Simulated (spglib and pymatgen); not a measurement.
An unreduced description of a crystal follows.

```xyz
24
Lattice="4.7841 2.8093 -0.2383 -5.8115 9.3295 -6.6847 8.6657 -2.9864 9.3605" Properties=species:S:1:pos:R:3 pbc="T T T"
O      2.3516     9.2529    -2.3261
O     -2.0646    10.2094    -5.7793
O      3.9687     5.8510    -0.7371
O      1.8940     3.8653    -1.0971
O      0.3041    10.0701    -4.0416
O      4.8411     7.5137     1.4317
O      6.8259     2.2360     4.7763
O     -1.7706     8.0844    -4.4016
O      0.0822     5.0990    -2.3991
O      3.8160     3.7418     1.0880
O      4.5263     5.2372     3.2213
O      2.4789     6.0544     1.5058
O     -0.0107     7.7936    -2.2520
O      6.6732     0.1268     6.6014
O      9.1881     3.6953     4.7022
O      1.4538     2.2825     1.1621
Sb     2.3168    -0.1874     2.2292
Sb     8.8388     0.0957     7.0967
Sb     8.3251     6.1652     3.6352
Sb     1.8031     5.8821    -1.2324
Ta     3.0306     2.4960    -0.1063
Ta     6.1842     0.3103     4.6327
Ta    -1.0544     6.4683    -3.3899
Ta     4.4577     5.6675     1.2316
```

### Question
Determine the space group and list the independent atoms.

### Answer
Orthorhombic, point group mmm, Pearson symbol oP24; the primitive cell holds 24 atoms. Sites, in one of the equivalent choices of origin:

Space group Pnna (No. 52); a = 5.553 Å, b = 11.866 Å, c = 4.970 Å, α = 90.00°, β = 90.00°, γ = 90.00°

| atom | site | symmetry | x | y | z |
|---|---|---|---|---|---|
| Ta | 4d | 2.. | 0.6232 | 0.2500 | 0.2500 |
| Sb | 4c | ..2 | 0.2500 | 0.0000 | 0.1974 |
| O | 8e | 1 | 0.5793 | 0.0947 | 0.0822 |
| O | 8e | 1 | 0.3494 | 0.3018 | 0.0077 |

The structure is the DFT-relaxed one (GGA, GGA+U or r2SCAN) of Materials Project entry mp-1205391. Analysis: spglib and pymatgen, 0.01 Å.
